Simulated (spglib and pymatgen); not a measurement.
Space group P6/mmm (No. 191); a = b = 4.9455 Å, c = 6.8778 Å, α = β = 90.00°, γ = 120.00°

| atom | site | symmetry | x | y | z |
|---|---|---|---|---|---|
| Y | 1b | 6/mmm | 0.0000 | 0.0000 | 0.5000 |
| Y | 1a | 6/mmm | 0.0000 | 0.0000 | 0.0000 |
| Ni | 2c | -6m2 | 0.3333 | 0.6667 | 0.0000 |
| Ni | 6i | 2mm | 0.5000 | 0.5000 | 0.2916 |
| B | 2d | -6m2 | 0.3333 | 0.6667 | 0.5000 |

Which lines does a powder of this crystal give with Ag Kα radiation (λ = 0.560885 Å)?

Simulated powder pattern, Ag Kα, λ = 0.560885 Å (kinematic, ideal powder, no thermal factors, no anomalous dispersion; the 30 strongest lines at most, above 1 %, up to 2θ = 30°):

```tsv
2θ (°)	I/Imax (%)	hkl
7.51	1.3	(1 0 -1 0)
8.85	1.2	(1 0 -1 1)
12.01	55	(1 0 -1 2)
13.02	18	(1 1 -2 0)
13.84	17	(1 1 -2 1)
14.05	19	(0003)
15.05	78	(2 0 -2 0)
15.77	14	(2 0 -2 1)
15.95	12	(1 0 -1 3)
16.06	100	(1 1 -2 2)
17.75	20	(2 0 -2 2)
18.77	15	(0004)
20.65	11	(2 0 -2 3)
22.08	20	(2 1 -3 2)
22.66	3.6	(3 0 -3 0)
22.92	12	(1 1 -2 4)
23.15	3.7	(3 0 -3 1)
23.53	1.8	(0005)
24.15	14	(2 0 -2 4)
24.49	6.1	(2 1 -3 3)
24.56	27	(3 0 -3 2)
26.22	28	(2 2 -4 0)
26.98	5.6	(1 1 -2 5)
28.05	16	(2 0 -2 5)
28.32	1.6	(0006)
28.93	8.5	(3 1 -4 2)
29.34	1.1	(1 0 -1 6)
29.59	5.3	(3 0 -3 4)
29.87	10	(2 2 -4 3)
```

Structure: Materials Project mp-7559, relaxed with DFT. By spglib and pymatgen, symprec 0.01 Å.
